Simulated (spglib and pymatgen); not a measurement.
Space group I4/mmm (No. 139); a = b = 4.318 Å, c = 3.707 Å, α = β = γ = 90.00°

```tsv
atom	site	symmetry	x	y	z
H	4e	4mm	0.0000	0.0000	0.1000
```

In a 2×2×2 supercell of the conventional cell, repeated periodically, the H atom at (0.0000, 0.0000, 0.1000) of the first cell is replaced by Sc; no atom relaxes.

Task: Which space group has the crystal after this change?

Result: Tetragonal, point group 4mm (order 8, from 16), Pearson symbol tP32. Sites in one of the equivalent settings:

Space group P4mm (No. 99); a = b = 8.6361 Å, c = 7.4134 Å, α = β = γ = 90.00°

```tsv
atom	site	symmetry	x	y	z
H	1a	4mm	0.0000	0.0000	0.4500
H	1a	4mm	0.0000	0.0000	0.9500
H	2c	2mm.	0.0000	0.5000	0.4500
H	2c	2mm.	0.0000	0.5000	0.9500
H	1b	4mm	0.5000	0.5000	0.4500
H	1b	4mm	0.5000	0.5000	0.9500
Sc	1a	4mm	0.0000	0.0000	0.0500
H	1a	4mm	0.0000	0.0000	0.5500
H	2c	2mm.	0.0000	0.5000	0.0500
H	2c	2mm.	0.0000	0.5000	0.5500
H	1b	4mm	0.5000	0.5000	0.0500
H	1b	4mm	0.5000	0.5000	0.5500
H	4d	..m	0.2500	0.2500	0.2000
H	4d	..m	0.2500	0.2500	0.7000
H	4d	..m	0.2500	0.2500	0.3000
H	4d	..m	0.2500	0.2500	0.8000
```

Coordinates from mp-850274 of the Materials Project (computed, not measured). By spglib and pymatgen, symprec 0.01 Å.
